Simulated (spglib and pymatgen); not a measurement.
**CuAgF$_{3}$: one structure**

This cell was written in a non-standard basis with a shifted origin.

```cif
data_Ag2Cu2F6
_chemical_formula_sum 'Ag2 Cu2 F6'
_space_group_name_H-M_alt 'P 1'
_space_group_IT_number 1
_cell_length_a 5.51327
_cell_length_b 9.50389
_cell_length_c 9.50389
_cell_angle_alpha 34.213
_cell_angle_beta 55.694
_cell_angle_gamma 30.468
loop_
_space_group_symop_operation_xyz
  'x, y, z'
loop_
_atom_site_label
_atom_site_type_symbol
_atom_site_fract_x
_atom_site_fract_y
_atom_site_fract_z
_atom_site_occupancy
Ag1 Ag 0.83225 0.69504 0.03701 1
Ag2 Ag 0.33225 0.69504 0.53701 1
Cu1 Cu 0.08225 0.69504 0.28701 1
Cu2 Cu 0.58225 0.69504 0.78701 1
F1 F 0.83225 0.12707 0.60498 1
F2 F 0.46819 0.55910 0.10498 1
F3 F 0.96819 0.12707 0.03701 1
F4 F 0.69631 0.83098 0.46904 1
F5 F 0.19631 0.26301 0.53701 1
F6 F 0.33225 0.26301 0.96904 1
```

Task: Determine the space group and list the independent atoms.

Result: Trigonal, point group -3m, Pearson symbol hR10; the primitive cell holds 10 atoms. Sites, in one of the equivalent choices of origin:

Space group R-3c, hexagonal axes (No. 167); a = b = 5.591 Å, c = 13.408 Å, α = β = 90.00°, γ = 120.00°

| atom | site | symmetry | x | y | z |
|---|---|---|---|---|---|
| Cu | 6b | -3. | 0.0000 | 0.0000 | 0.0000 |
| Ag | 6a | 32 | 0.0000 | 0.0000 | 0.2500 |
| F | 18e | .2 | 0.5680 | 0.5680 | 0.2500 |

Coordinates from mp-998422 of the Materials Project (computed, not measured). By spglib and pymatgen, symprec 0.01 Å.
